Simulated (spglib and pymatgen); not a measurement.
Simulated powder pattern, Fe Kα, λ = 1.93735 Å (kinematic, ideal powder, no thermal factors, no anomalous dispersion; the 14 strongest lines at most, above 1 %, up to 2θ = 90°):

```json
[
 {"2θ (°)": "25.78", "I/Imax (%)": "100"},
 {"2θ (°)": "26.79", "I/Imax (%)": "77"},
 {"2θ (°)": "34.58", "I/Imax (%)": "22"},
 {"2θ (°)": "35.03", "I/Imax (%)": "59"},
 {"2θ (°)": "35.36", "I/Imax (%)": "45"},
 {"2θ (°)": "42.12", "I/Imax (%)": "42"},
 {"2θ (°)": "51.46", "I/Imax (%)": "35"},
 {"2θ (°)": "52.18", "I/Imax (%)": "29"},
 {"2θ (°)": "53.93", "I/Imax (%)": "14"},
 {"2θ (°)": "54.98", "I/Imax (%)": "23"},
 {"2θ (°)": "74.02", "I/Imax (%)": "20"},
 {"2θ (°)": "76.80", "I/Imax (%)": "11"},
 {"2θ (°)": "77.77", "I/Imax (%)": "21"},
 {"2θ (°)": "80.65", "I/Imax (%)": "11"}
]
```

Task: Pick the candidate that matches the pattern.
(A) ZnSO4, Pnma (No. 62), a = 8.6020 Å, b = 6.6679 Å, c = 4.7528 Å, α = β = γ = 90.00°
(B) K3ZnH5, I4/mcm (No. 140), a = b = 7.4675 Å, c = 11.1121 Å, α = β = γ = 90.00°
(C) Rb3ZnH5, I4/mcm (No. 140), a = b = 7.8448 Å, c = 11.6103 Å, α = β = γ = 90.00°
(D) ZnH2O2, P2₁2₁2₁ (No. 19), a = 4.7945 Å, b = 5.0422 Å, c = 8.5447 Å, α = β = γ = 90.00°

Result: D, ZnH2O2, P2₁2₁2₁ (No. 19), a = 4.7945 Å, b = 5.0422 Å, c = 8.5447 Å, α = β = γ = 90.00°

Other candidates: K3ZnH5, DFT-relaxed, Materials Project mp-643270; Rb3ZnH5, DFT-relaxed, Materials Project mp-643651; ZnSO4, DFT-relaxed, Materials Project mp-5126.

Structure: Materials Project mp-625830, relaxed with DFT. Worked out with spglib and pymatgen to 0.01 Å.
